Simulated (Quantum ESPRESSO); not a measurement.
Field gradients of Na$_{2}$LiTlF$_{6}$ from a PBE PAW density (pw.x of a modified build of Quantum ESPRESSO, JTH datasets) with the all-electron reconstruction of Petrilli and co-workers. The input of pw.x:

```
&CONTROL
  calculation = 'scf'
  prefix = 'x'
  pseudo_dir = './pseudo'
  outdir = './out'
  tprnfor = .true.
/
&SYSTEM
  ibrav = 0
  nat = 10
  ntyp = 4
  ecutwfc = 60
  ecutrho = 240
  occupations = 'fixed'
  nbnd = 42
/
&ELECTRONS
  conv_thr = 1e-11
/
ATOMIC_SPECIES
Na 22.990 Na.GGA_PBE-JTH.UPF
Li 6.940 Li.GGA_PBE-JTH.UPF
Tl 204.380 Tl.GGA_PBE-JTH.UPF
F 18.998 F.GGA_PBE-JTH.UPF
CELL_PARAMETERS angstrom
    0.000000000000     4.175735000000     4.175735000000
    4.175735000000     0.000000000000     4.175735000000
    4.175735000000     4.175735000000     0.000000000000
ATOMIC_POSITIONS crystal
Na     0.250000000000     0.250000000000     0.250000000000
Na     0.750000000000     0.750000000000     0.750000000000
Li     0.500000000000     0.500000000000     0.500000000000
Tl    -0.000000000000     0.000000000000     0.000000000000
F      0.259770000000     0.259770000000     0.740230000000
F      0.740230000000     0.740230000000     0.259770000000
F      0.740230000000     0.259770000000     0.259770000000
F      0.259770000000     0.740230000000     0.740230000000
F      0.259770000000     0.740230000000     0.259770000000
F      0.740230000000     0.259770000000     0.740230000000
K_POINTS automatic
5 5 5 0 0 0
```
The geometry is a computed Materials Project entry, not a measured one. It is Na2LiTlF6 in Fm-3m; whether this form has been observed was not checked. Stability against distortions was not tested.

Vzz is the sum of three terms, each taken along its main axis: the smooth valence density, the ions (nucleus and frozen core) with the augmentation charges of all other spheres, and the all-electron minus smooth density in the atom's own sphere. The split hangs on the datasets.  Cores are frozen. Against all-electron runs on small test molecules, this scheme's |Vzz| missed by −6 to +4 % (−29 % in KF) on F.

```
site                         smooth valence density  ions and other spheres  own sphere  Vzz (a.u.)
---------------------------  ----------------------  ----------------------  ----------  ----------
F (atoms 5, 6, 7, 8, 9, 10)                  -0.058                   0.232           ?           ?
```

Q: Some entries are withheld; supply them.

A: 
- F (atoms 5, 6, 7, 8, 9, 10), own sphere: 0.803
- F (atoms 5, 6, 7, 8, 9, 10), Vzz (a.u.): 0.977
